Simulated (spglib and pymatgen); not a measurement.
Space group P-62m (No. 189); a = b = 7.7482 Å, c = 4.0636 Å, α = β = 90.00°, γ = 120.00°

```tsv
atom	site	symmetry	x	y	z
Y	3g	m2m	0.4130	0.4130	0.5000
Mg	3f	m2m	0.0000	0.2467	0.0000
Ag	2c	-6..	0.3333	0.6667	0.0000
Ag	1b	-62m	0.0000	0.0000	0.5000
```

Problem. Decompose the zone-centre vibrations into irreducible representations and say which are IR or Raman active.

Solution. Point group -6m2, 9 atoms in the primitive cell, 27 modes. Γ = 2A1' + 2A2' + 7E' + A1'' + 4A2'' + 2E''. Acoustic: E' + A2''. IR active: 6E' + 3A2''. Raman active: 2A1' + 6E' + 2E''. Silent: 2A2' + A1''. (Labels as in phonopy's character tables, standard setting.)

Structure: Materials Project mp-30737, relaxed with DFT. Worked out with spglib and pymatgen to 0.01 Å.
